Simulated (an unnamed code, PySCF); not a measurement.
Gas-phase reaction in SMILES: COC=[OH+] -> CC(O)=[OH+]
Geometries: B3LYP-D3(BJ)/def2-TZVP minima from the unnamed code, one conformer each, not searched for the lowest.

Wanted: isomerisation energy (electronic energy difference), in kJ/mol. Valence correlation only, unless marked. Spin-orbit coupling is left out. No relativistic terms. CBS(X,Y): correlation extrapolated as X^-3; Hartree-Fock from the larger set. The bracket is a focal-point correction in the basis named.

```json
[
 {"level": "revPBE/def2-TZVPD", "program": "unnamed code", "isomerisation energy (kJ/mol)": "?"},
 {"level": "r2SCAN-D3(BJ)/def2-TZVPD", "program": "unnamed code + dftd3", "isomerisation energy (kJ/mol)": "-80.8"},
 {"level": "r2SCAN-D4/def2-TZVPD", "program": "unnamed code + dftd4", "isomerisation energy (kJ/mol)": "-80.8"},
 {"level": "PBE0-D4/def2-TZVPD", "program": "unnamed code + dftd4", "isomerisation energy (kJ/mol)": "-82.5"},
 {"level": "BHLYP/def2-TZVPD", "program": "unnamed code", "isomerisation energy (kJ/mol)": "-74.0"},
 {"level": "TPSSh-D3(BJ)/def2-TZVPD", "program": "PySCF + dftd3", "isomerisation energy (kJ/mol)": "?"},
 {"level": "M06-2X/def2-TZVPD", "program": "PySCF", "isomerisation energy (kJ/mol)": "?"},
 {"level": "CCSD/6-31G", "program": "unnamed code", "isomerisation energy (kJ/mol)": "-64.0"},
 {"level": "CCSD/cc-pVTZ", "program": "unnamed code", "isomerisation energy (kJ/mol)": "?"},
 {"level": "RI-MP2/CBS(cc-pVTZ,cc-pVQZ)+[CCSD(T)-MP2]/cc-pVTZ", "program": "unnamed code", "isomerisation energy (kJ/mol)": "-75.2"}
]
```

Task: Complete the blanks.

Result: 
- revPBE/def2-TZVPD, isomerisation energy (kJ/mol): -75.1
- TPSSh-D3(BJ)/def2-TZVPD, isomerisation energy (kJ/mol): -63.1
- M06-2X/def2-TZVPD, isomerisation energy (kJ/mol): -73.9
- CCSD/cc-pVTZ, isomerisation energy (kJ/mol): -74.3
